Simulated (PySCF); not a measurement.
Gas-phase reaction: 3 CHF + C4H8 (cis-2-butene) → 3 CH3F + C4H2

Energies from PySCF (xtb for GFN2), thermal terms from the rigid-rotor harmonic-oscillator model, ideal gas at 1 bar. S°(298 K) at PBE0/def2-TZVP differs from the NASA 1993 table for C4H8 (cis-2-butene) (-6 J/mol/K); whether the harmonic model or the table's entry is off was not settled. † marks an energy on the PBE0/def2-TZVP geometry and frequencies; other levels use their own. MP2 and CCSD(T) freeze the core. All species are closed-shell singlets. CHF: computed as isolated molecules; such fragments, hydroxides, amides, oligomers or adducts are transient or little studied in the gas. MP2 isn't extrapolated to the basis-set limit; its ΔH°(298 K) is -733.5 kJ in def2-SVP and -752.1 kJ in def2-TZVPP. CCSD(T) isn't extrapolated to the basis-set limit. The harmonic model lacks anharmonicity and excited electronic states, which grow with temperature; levels with a mode under 35 cm⁻¹ are left out. Internal rotation in C4H8 (cis-2-butene) is treated as a harmonic vibration of one conformer, which makes the entropy rough.

```tsv
level	ΔE electronic, kJ	ΔH°(298 K), kJ	ΔS°(298 K), J/K	ΔG°(1800 K), kJ
CCSD(T)/def2-SVP†	-673	-648	-51	-550
GFN2-xTB	-845	-828	-50	-737
M06-2X/def2-TZVP†	-716	-691	-51	-592
MP2/def2-SVP†	-758	-733	-51	-635
MP2/def2-TZVPP†	-777	-752	-51	-653
PBE/def2-SVP	-707	-683	-50	-585
PBE/def2-TZVP†	-727	-702	-51	-604
PBE0/def2-TZVP	-720	-696	-51	-597
r2SCAN/def2-TZVP†	-738	-713	-51	-615
ωB97X-V/def2-TZVP†	-670	-646	-51	-547
```
ΔH° is lowest at GFN2-xTB and highest at ωB97X-V/def2-TZVP†. No reference value is set beside these.
